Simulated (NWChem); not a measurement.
# C3H4F2Si; SMILES C1([SiH2]C=C1)(F)F

```xyz
10

F     -0.1712    -1.4388     1.0990
C     -0.0054    -0.6323     0.0000
F     -0.1712    -1.4388    -1.0990
C      1.3189     0.1007     0.0000
C      1.0166     1.4159     0.0000
Si    -0.8370     1.1224     0.0000
H      2.2952    -0.3871     0.0000
H      1.7285     2.2348     0.0000
H     -1.6031     1.5160    -1.2137
H     -1.6031     1.5160     1.2137
```
Atoms are numbered in this order, from 1.

All runs: NWChem. Geometry: optimised at B3LYP/6-31G* (spherical d). B3LYP is NWChem's, with the RPA form of VWN correlation. Total energies compare along this basis series because the functional is fixed.

| level | basis functions | energy (Ha) | highest occupied level (eV) | orbital gap (eV) | dipole (D) |
|---|---|---|---|---|---|
| B3LYP/pcseg-1 | 108 | -605.7951 | -8.09 | 6.91 | 2.52 |
| B3LYP/aug-pcseg-1 | 178 | -605.8136 | -8.15 | 6.85 | 2.65 |
| B3LYP/pcseg-2 | 240 | -606.0177 | -8.10 | 6.81 | 2.66 |
| B3LYP/STO-3G | 38 | -598.1614 | -3.96 | 6.68 | 1.39 |
| B3LYP/def2-SVP | 108 | -605.5312 | -7.88 | 6.86 | 2.34 |
